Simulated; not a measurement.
Spectroscopic constants of CoH, multiplicity 3 (the spin of the measured ground state). No spin–orbit coupling. Co is treated without relativity.

| level | bond energy D_e (kcal/mol) |
|---|---|
| SVWN5/def2-TZVPP | 73.06 |
| PBE/def2-TZVPP | 61.71 |
| r2SCAN/def2-TZVPP | 62.30 |
| B97M-V/def2-TZVPP | 60.86 |
| B3LYP/def2-TZVPP | 61.57 |
| PBE0/def2-TZVPP | 57.52 |
| BHLYP/def2-TZVPP | 44.37 |
| CAM-B3LYP/def2-TZVPP | 61.90 |
| wB97X-V/def2-TZVPP | 62.73 |
| wB97M-V/def2-TZVPP | 60.89 |
| CCSD/def2-TZVPP | 45.32 |
| CCSD(T)/def2-TZVPP | 49.21 |

The rows run from 44.37 (BHLYP/def2-TZVPP) to 73.06 kcal/mol (SVWN5/def2-TZVPP). The 10 functionals in def2-TZVPP without D3 or D4 span 28.68, from BHLYP to SVWN5.

D_e counts from the fitted minimum to each atom's lowest state at the same level, without counterpoise.

Correlated levels freeze the inner cores; with def2 sets outer-core shells near the valence are correlated too.

Run with Gaussian orbitals. Values without a source in brackets are computed.
